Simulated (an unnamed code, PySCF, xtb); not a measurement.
Gas-phase reaction in SMILES: [SiH3]CC=C(Cl)Cl [3,3-dichloroprop-2-enylsilane] + 4 C (CH4) → C=C (C2H4) + CC (C2H6) + 2 CCl (CH3Cl) [chloromethane] + C[SiH3] [methylsilane]
Geometries: B3LYP-D3(BJ)/def2-TZVP minima from the unnamed code, one conformer each, not searched for the lowest.

Wanted: bond separation energy (0 K, with B3LYP-D3(BJ) harmonic zero-point energies from PySCF), in eV. Cores are frozen in the correlated levels unless marked. Spin-orbit coupling is left out. Non-relativistic. CBS(X,Y): correlation extrapolated as X^-3; Hartree-Fock from the larger set. The bracket is a focal-point correction in the basis named.

```csv
level,program,bond separation energy (eV)
GFN1-xTB,xtb,1.20
HF/aug-cc-pV(D+d)Z,unnamed code,0.12
HF/aug-cc-pV(T+d)Z,unnamed code,0.17
HF/cc-pV(T+d)Z,unnamed code,0.19
```

Problem. What does RI-MP2/CBS(cc-pV(T+d)Z,cc-pV(Q+d)Z)+[CCSD(T)-MP2]/cc-pV(T+d)Z (unnamed code) give?

Solution. 0.69 eV
